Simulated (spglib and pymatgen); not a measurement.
**KNd(WO₄)₂ structure problem**

Space group C2/m (No. 12); a = 10.232 Å, b = 10.805 Å, c = 7.515 Å, α = γ = 90.00°, β = 126.07°

```
atom  site  symmetry       x       y       z
----  ----  --------  ------  ------  ------
K       4i         m  0.3111  0.0000  0.4738
Nd      4g         2  0.0000  0.3039  0.0000
W       4h         2  0.5000  0.3357  0.5000
W       4i         m  0.2983  0.5000  0.0556
O       8j         1  0.0458  0.2643  0.3548
O       4i         m  0.4249  0.0000  0.1058
O       8j         1  0.2807  0.3742  0.2631
O       4i         m  0.0157  0.0000  0.3421
O       8j         1  0.1695  0.1275  0.0662
```

### Question
With the formal charges K +1, Nd +3, W +6, O -2, give the electrostatic site potentials and the Ewald energy per formula unit.

### Answer
Ewald energy -614.61 eV per KNd(WO4)2 (-59301 kJ/mol). Potentials: K (4i) -13.87 V, Nd (4g) -32.20 V, W (4h) -57.64 V, W (4i) -58.13 V, O (8j at 0.046, 0.264, 0.355) 24.27 V, O (4i at 0.425, 0.000, 0.106) 23.41 V, O (8j at 0.281, 0.374, 0.263) 28.43 V, O (4i at 0.016, 0.000, 0.342) 33.11 V, O (8j at 0.169, 0.128, 0.066) 25.07 V (zero of potential: the cell average). This is the point-charge term alone, without repulsion, polarisation or covalency.

Coordinates from mp-559456 of the Materials Project (computed, not measured). (spglib and pymatgen; tolerance 0.01 Å.)
